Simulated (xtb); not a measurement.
trifluoroiodomethane (CF3I), singlet, at a GFN2-xTB geometry; xtb with GFN1-xTB.

Here is a job for xtb.
```
$ xtb mol.xyz --gfn 1 --etemp 10000 --json

# file mol.xyz
5

F     -1.66535810     1.18875203    -0.23640787
C     -1.18219702    -0.02355094    -0.03090795
F     -1.66741670    -0.47662579     1.11129972
F     -1.60546198    -0.81050249    -1.00399960
I      0.97240214     0.01937154     0.02542297
```

### Question
Write the output that xtb gives for this input, abridged.

### Answer

```
   ID    Z sym.   atoms
    1    9 F      1, 3, 4
    2    6 C      2
    3   53 I      5

           -------------------------------------------------
          |                Calculation Setup                |
           -------------------------------------------------

           -------------------------------------------------
          |                 G F N 1 - x T B                 |
           -------------------------------------------------

          ...................................................
          :                      SETUP                      :
          :.................................................:
          :  # basis functions                  26          :
          :  # atomic orbitals                  25          :
          :  # shells                           11          :
          :  # electrons                        32          :
          :  # halogen bonds                     0          :
          :  max. iterations                   250          :
          :  Hamiltonian                  GFN1-xTB          :
          :  restarted?                      false          :
          :  GBSA solvation                  false          :
          :  PC potential                    false          :
          :  electronic temp.        10000.0000000     K    :
          :  accuracy                    1.0000000          :
          :  -> integral cutoff          0.2500000E+02      :
          :  -> integral neglect         0.1000000E-07      :
          :  -> SCF convergence          0.1000000E-05 Eh   :
          :  -> wf. convergence          0.2000000E-04 e    :
          :  Broyden damping             0.4000000          :
          :  net charge                          0          :
          :  unpaired electrons                  0          :
          ...................................................

 iter      E             dE          RMSdq      gap      omega  full diag
   1    -21.3215822 -0.213216E+02  0.655E+00    6.26       0.0  T
   2    -21.4978980 -0.176316E+00  0.443E+00    4.26       1.0  T
   3    -21.5408687 -0.429708E-01  0.221E+00    4.91       1.0  T
   4    -21.5408513  0.174966E-04  0.393E-01    4.75       1.0  T
   5    -21.5418713 -0.102005E-02  0.914E-02    4.85       1.0  T
   6    -21.5419340 -0.626705E-04  0.108E-03    4.83      41.6  T
   7    -21.5419340  0.967103E-08  0.149E-03    4.83      30.0  T
   8    -21.5419340 -0.146215E-07  0.397E-05    4.83    1126.4  T
   9    -21.5419340 -0.962075E-11  0.374E-07    4.83  100000.0  T

   *** convergence criteria satisfied after 9 iterations ***

         :::::::::::::::::::::::::::::::::::::::::::::::::::::
         ::                     SUMMARY                     ::
         :::::::::::::::::::::::::::::::::::::::::::::::::::::
         :: total energy             -21.505224510096 Eh    ::
         :: gradient norm              0.021648068672 Eh/a0 ::
         :: HOMO-LUMO gap              4.828533769036 eV    ::
         ::.................................................::
         :: SCC energy               -21.541933981324 Eh    ::
         :: -> electrostatic           0.055334816664 Eh    ::
         :: repulsion energy           0.037937997449 Eh    ::
         :: dispersion energy         -0.001228526221 Eh    ::
         :: halogen bond corr.         0.000000000000 Eh    ::
         :: add. restraining           0.000000000000 Eh    ::
         :: total charge               0.000000000014 e     ::
         :::::::::::::::::::::::::::::::::::::::::::::::::::::

           -------------------------------------------------
          |                Property Printout                |
           -------------------------------------------------

    * Orbital Energies and Occupations

         #    Occupation            Energy/Eh            Energy/eV
      -------------------------------------------------------------
         1        2.0000           -0.9321573             -25.3653
       ...           ...                  ...                  ...
         4        2.0000           -0.9161465             -24.9296
         5        2.0000           -0.7078214             -19.2608
         6        1.9998           -0.6637346             -18.0611
         7        1.9998           -0.6596816             -17.9509
         8        1.9998           -0.6596816             -17.9509
         9        1.9987           -0.5968758             -16.2418
        10        1.9987           -0.5968758             -16.2418
        11        1.9975           -0.5773865             -15.7115
        12        1.9975           -0.5773865             -15.7115
        13        1.9974           -0.5764172             -15.6851
        14        1.9830           -0.5162440             -14.0477
        15        1.9255           -0.4685118             -12.7489
        16        1.9255           -0.4685118             -12.7489 (HOMO)
        17        0.1739           -0.2910665              -7.9203 (LUMO)
        18        0.0009           -0.1200115              -3.2657
        19        0.0009           -0.1200115              -3.2657
        20        0.0006           -0.1103874              -3.0038
        21        0.0006           -0.1103874              -3.0038
        22        0.0000            0.0163069               0.4437
        23        0.0000            0.0716797               1.9505
        24        0.0000            0.0716797               1.9505
        25                          0.1721841               4.6854
      -------------------------------------------------------------
                  HL-Gap            0.1774454 Eh            4.8285 eV
             Fermi-level           -0.3655389 Eh           -9.9468 eV

  Mulliken/CM5 charges         n(s)   n(p)   n(d)
     1F    -0.22950 -0.25318   1.810  5.419  0.000
     2C     0.64189  0.68068   1.034  2.324  0.000
     3F    -0.22950 -0.25318   1.810  5.419  0.000
     4F    -0.22950 -0.25318   1.810  5.419  0.000
     5I     0.04660  0.07885   1.988  4.926  0.039

Wiberg/Mayer (AO) data.
largest (>0.10) Wiberg bond orders for each atom

 ---------------------------------------------------------------------------
     #   Z sym  total        # sym  WBO       # sym  WBO       # sym  WBO
 ---------------------------------------------------------------------------
     1   9 F    1.077 --     2 C    0.950
     2   6 C    3.634 --     3 F    0.950     4 F    0.950     1 F    0.950
                             5 I    0.785
     3   9 F    1.077 --     2 C    0.950
     4   9 F    1.077 --     2 C    0.950
     5  53 I    0.907 --     2 C    0.785
 ---------------------------------------------------------------------------

Topologies differ in total number of bonds
Writing topology from bond orders to xtbtopo.mol

 dipole moment from electron density (au)
     X       Y       Z
   0.5220   0.0104   0.0136  total (Debye):    1.328

           -------------------------------------------------
          | TOTAL ENERGY              -21.505224510096 Eh   |
          | GRADIENT NORM               0.021648068672 Eh/α |
          | HOMO-LUMO GAP               4.828533769036 eV   |
           -------------------------------------------------

normal termination of xtb
```
